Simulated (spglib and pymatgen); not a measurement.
# Ba4As3 in I-43d

```cif
data_As12Ba16
_chemical_formula_sum 'Ba16 As12'
_space_group_name_H-M_alt 'I-43d'
_space_group_IT_number 220
_space_group_name_Hall 'I -4bd 2c 3'
_cell_length_a 10.02842
_cell_length_b 10.02842
_cell_length_c 10.02842
_cell_angle_alpha 90.000
_cell_angle_beta 90.000
_cell_angle_gamma 90.000
loop_
_atom_site_label
_atom_site_type_symbol
_atom_site_symmetry_multiplicity
_atom_site_Wyckoff_symbol
_atom_site_fract_x
_atom_site_fract_y
_atom_site_fract_z
_atom_site_occupancy
Ba1 Ba 16 c 0.18071 0.18071 0.18071 1
As1 As 12 b 0.12500 0.50000 0.25000 1
```

### Question
How many optical modes are there at Γ, of which symmetry, and which show in IR and Raman spectra?

### Answer
Point group -43m, 14 atoms in the primitive cell, 42 modes. Γ = A1 + 2A2 + 3E + 5T1 + 6T2. Acoustic: T2. IR active: 5T2. Raman active: A1 + 3E + 5T2. Silent: 2A2 + 5T1. (Labels as in phonopy's character tables, standard setting.)

The structure is the DFT-relaxed one (GGA, GGA+U or r2SCAN) of Materials Project entry mp-1214488. By spglib and pymatgen, symprec 0.01 Å.
